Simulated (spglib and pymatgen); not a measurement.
Simulated powder pattern, Fe Kα, λ = 1.93735 Å (kinematic, ideal powder, no thermal factors, no anomalous dispersion; the 14 strongest lines at most, above 1 %, up to 2θ = 90°):

```json
[
 {"2θ (°)": "28.81", "I/Imax (%)": "21"},
 {"2θ (°)": "33.39", "I/Imax (%)": "32"},
 {"2θ (°)": "35.45", "I/Imax (%)": "46"},
 {"2θ (°)": "44.58", "I/Imax (%)": "48"},
 {"2θ (°)": "44.67", "I/Imax (%)": "54"},
 {"2θ (°)": "49.49", "I/Imax (%)": "100"},
 {"2θ (°)": "50.97", "I/Imax (%)": "78"},
 {"2θ (°)": "51.05", "I/Imax (%)": "31"},
 {"2θ (°)": "75.03", "I/Imax (%)": "28"},
 {"2θ (°)": "77.46", "I/Imax (%)": "12"},
 {"2θ (°)": "80.99", "I/Imax (%)": "27"},
 {"2θ (°)": "81.12", "I/Imax (%)": "13"},
 {"2θ (°)": "82.33", "I/Imax (%)": "28"},
 {"2θ (°)": "84.65", "I/Imax (%)": "31"}
]
```

Question: Pick the candidate that matches the pattern.
A) Zr5Si3N, P6₃/mcm (No. 193), a = b = 7.9207 Å, c = 5.6137 Å, α = β = 90.00°, γ = 120.00°
B) Hf2Cr4Si5, Ibam (No. 72), a = 7.5143 Å, b = 15.9497 Å, c = 4.8871 Å, α = β = γ = 90.00°
C) Hf5Si3N, P6₃/mcm (No. 193), a = b = 7.7872 Å, c = 5.5186 Å, α = β = 90.00°, γ = 120.00°
D) Hf2CuSi4, Cmcm (No. 63), a = 3.6827 Å, b = 32.5429 Å, c = 3.6643 Å, α = β = γ = 90.00°

Answer: C, Hf5Si3N, P6₃/mcm (No. 193), a = b = 7.7872 Å, c = 5.5186 Å, α = β = 90.00°, γ = 120.00°

Other candidates: Zr5Si3N, DFT-relaxed, Materials Project mp-1207408; Hf2CuSi4, DFT-relaxed, Materials Project mp-1104535; Hf2Cr4Si5, DFT-relaxed, Materials Project mp-1212482.

Coordinates from mp-1212442 of the Materials Project (computed, not measured). (spglib and pymatgen; tolerance 0.01 Å.)
